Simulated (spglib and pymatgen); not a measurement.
Simulated powder pattern, Fe Kα, λ = 1.93735 Å (kinematic, ideal powder, no thermal factors, no anomalous dispersion; the 14 strongest lines at most, above 1 %, up to 2θ = 90°):

| 2θ (°) | I/Imax (%) |
|---|---|
| 18.82 | 6.9 |
| 21.78 | 7.8 |
| 31.02 | 9.5 |
| 36.51 | 13 |
| 36.56 | 12 |
| 38.18 | 100 |
| 38.27 | 12 |
| 48.65 | 8.3 |
| 50.02 | 7.5 |
| 58.84 | 10 |
| 64.55 | 36 |
| 64.67 | 17 |
| 77.54 | 13 |
| 77.59 | 8.7 |

Question: To which candidate does the pattern belong?
(A) Cu4SnP10, R3m, hexagonal axes (No. 160), a = b = 7.2566 Å, c = 17.7296 Å, α = β = 90.00°, γ = 120.00°
(B) Eu(CuSn)2, C2/m (No. 12), a = 11.1735 Å, b = 4.2903 Å, c = 4.7566 Å, α = γ = 90.00°, β = 108.69°
(C) HfCuSn, P6₃mc (No. 186), a = b = 4.4475 Å, c = 6.4124 Å, α = β = 90.00°, γ = 120.00°
(D) SnPS3, R-3, hexagonal axes (No. 148), a = b = 6.7487 Å, c = 20.4663 Å, α = β = 90.00°, γ = 120.00°

Answer: A, Cu4SnP10, R3m, hexagonal axes (No. 160), a = b = 7.2566 Å, c = 17.7296 Å, α = β = 90.00°, γ = 120.00°

Other candidates: SnPS3, DFT-relaxed, Materials Project mp-1079752; Eu(CuSn)2, DFT-relaxed, Materials Project mp-1069357; HfCuSn, DFT-relaxed, Materials Project mp-1018713.

Coordinates from mp-34126 of the Materials Project (computed, not measured). By spglib and pymatgen, symprec 0.01 Å.
